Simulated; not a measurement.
Starting geometry of a relaxation: Al(Me)(OSiH3)2, multiplicity 3.

```xyz
15

Al     0.2392     0.3140     0.3039
C      1.0764     1.7162     1.5171
H      1.7236     1.3071     2.2665
H      0.3219     2.2663     2.0143
H      1.6241     2.4653     0.8884
O     -0.8806     0.8095    -0.7988
Si    -1.9588     1.2212    -1.9996
H     -3.2834     0.8732    -1.4799
H     -1.6727     0.4442    -3.1747
H     -1.8110     2.6502    -2.1729
O      0.6091    -1.2944     0.4538
Si     0.9145    -2.8556     0.5174
H     -0.2985    -3.5750     0.9356
H      1.9777    -3.0709     1.5410
H      1.4184    -3.2714    -0.8121
```
Charge 0, spin multiplicity 3.

Question: Describe the outcome of relaxing it with PBE0/def2-TZVP, unrestricted as run.

Answer: After 96 energy evaluations the energy has fallen by 67.8 kcal/mol and it ends as a complex of AlH6O2Si2 + CH3 (closest contact Al1···C2 3.0 Å). Against the intended bonding: No longer counted as bonds: Al1–C2 (2.03 → 2.97 Å). The end point (C1): very flat minimum (lowest mode 18 cm⁻¹; its symmetry is not resolved).

Final geometry:
```xyz
15

Al     0.5809    -0.3083    -1.0929
C      1.0875     1.5052     1.2039
H      2.1605     1.3681     1.1976
H      0.4741     0.8802     1.8376
H      0.6538     2.3724     0.7254
O     -0.8407     0.5706    -1.3446
Si    -1.9824     1.6399    -1.7764
H     -3.3336     1.0494    -1.5884
H     -1.8280     2.0353    -3.2027
H     -1.8775     2.8659    -0.9366
O      0.5789    -1.5751     0.0270
Si     0.9861    -2.8081     1.0014
H     -0.0690    -3.8550     0.9674
H      1.1327    -2.3222     2.4013
H      2.2767    -3.4185     0.5800
```

At this level the state lies 81.6 kcal/mol above the end found at multiplicity 1. At the end point <S²> = 2.01. Which piece holds the spin is not read from the run. Distances between the pieces and their soft modes are only loosely converged. Bonds are judged by distance (1.2 times the sum of covalent radii, 1.32 for bridging hydrogen, 1.5 where pieces are held stiffly; atoms across a flat four-ring of two O, N, S or halogen bridges, and doubly bridged s-block atoms, are not joined).
